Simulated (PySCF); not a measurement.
All values below come from r2SCAN-D4/def2-TZVP run with PySCF 2.14.0. All species are isolated molecules in the gas phase. One relaxed conformer stands for a flexible species; it need not be the lowest. Delta-SCF ions had no search for a lower state. Excitations are Tamm–Dancoff values on a coarser integration grid. The basis has no diffuse functions, so Rydberg states are missing or too high.

Reference species (SMILES): `O=CC=O` (O–C–C–O torsion 180°) (neutral, multiplicity 1).

```json
{
  "S1 oscillator strength": "0.000",
  "S1–T1 gap (TDA)": "0.67 eV",
  "S1 excitation (TDA)": "2.53 eV",
  "vertical ionisation energy (Delta-SCF)": "10.07 eV"
}
```

Changed species: `O=C=CO`.

Problem. Give the shifts of the S1 oscillator strength, S1–T1 gap (TDA), S1 excitation (TDA) and vertical ionisation energy (Delta-SCF).

Solution. the S1 oscillator strength is nearly the same; the S1–T1 gap (TDA) falls by 0.08 eV, to 0.59 eV; the S1 excitation (TDA) increases by 0.76 eV, to 3.29 eV; the vertical ionisation energy (Delta-SCF) decreases by 0.94 eV, to 9.13 eV.
